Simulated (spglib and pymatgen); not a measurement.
**Zr$_{4}$Os$_{2}$N: one structure**

```cif
data_N4Os8Zr16
_chemical_formula_sum 'Zr16 Os8 N4'
_space_group_name_H-M_alt 'P 1'
_space_group_IT_number 1
_cell_length_a 8.76593
_cell_length_b 8.76593
_cell_length_c 8.76593
_cell_angle_alpha 60.000
_cell_angle_beta 60.000
_cell_angle_gamma 60.000
loop_
_space_group_symop_operation_xyz
  'x, y, z'
loop_
_atom_site_label
_atom_site_type_symbol
_atom_site_fract_x
_atom_site_fract_y
_atom_site_fract_z
_atom_site_occupancy
Zr1 Zr 0.12500 0.62500 0.62500 1
Zr2 Zr 0.62500 0.62500 0.12500 1
Zr3 Zr 0.62500 0.12500 0.62500 1
Zr4 Zr 0.62500 0.62500 0.62500 1
Zr5 Zr 0.81489 0.81489 0.18511 1
Zr6 Zr 0.06489 0.06489 0.43511 1
Zr7 Zr 0.18511 0.18511 0.81489 1
Zr8 Zr 0.43511 0.43511 0.06489 1
Zr9 Zr 0.18511 0.81489 0.81489 1
Zr10 Zr 0.43511 0.06489 0.06489 1
Zr11 Zr 0.81489 0.18511 0.18511 1
Zr12 Zr 0.06489 0.43511 0.43511 1
Zr13 Zr 0.81489 0.18511 0.81489 1
Zr14 Zr 0.06489 0.43511 0.06489 1
Zr15 Zr 0.18511 0.81489 0.18511 1
Zr16 Zr 0.43511 0.06489 0.43511 1
Os1 Os 0.75941 0.41353 0.41353 1
Os2 Os 0.83647 0.83647 0.49059 1
Os3 Os 0.41353 0.75941 0.41353 1
Os4 Os 0.83647 0.83647 0.83647 1
Os5 Os 0.41353 0.41353 0.41353 1
Os6 Os 0.83647 0.49059 0.83647 1
Os7 Os 0.41353 0.41353 0.75941 1
Os8 Os 0.49059 0.83647 0.83647 1
N1 N 0.62500 0.12500 0.12500 1
N2 N 0.12500 0.12500 0.62500 1
N3 N 0.12500 0.62500 0.12500 1
N4 N 0.12500 0.12500 0.12500 1
```

Question: Find the space group, the conventional cell and the occupied Wyckoff positions.

Answer: Cubic, point group m-3m, Pearson symbol cF112; the primitive cell holds 28 atoms. Sites, in one of the equivalent choices of origin:

Space group Fd-3m, origin choice 1 (No. 227); a = 12.397 Å, b = 12.397 Å, c = 12.397 Å, α = 90.00°, β = 90.00°, γ = 90.00°

```csv
atom,site,symmetry,x,y,z
Zr,16c,.-3m,0.1250,0.1250,0.1250
Zr,48f,2.mm,0.0000,0.0000,0.3149
Os,32e,.3m,0.3365,0.3365,0.3365
N,16d,.-3m,0.6250,0.6250,0.6250
```

Structure: Materials Project mp-1194500, relaxed with DFT. (spglib and pymatgen; tolerance 0.01 Å.)
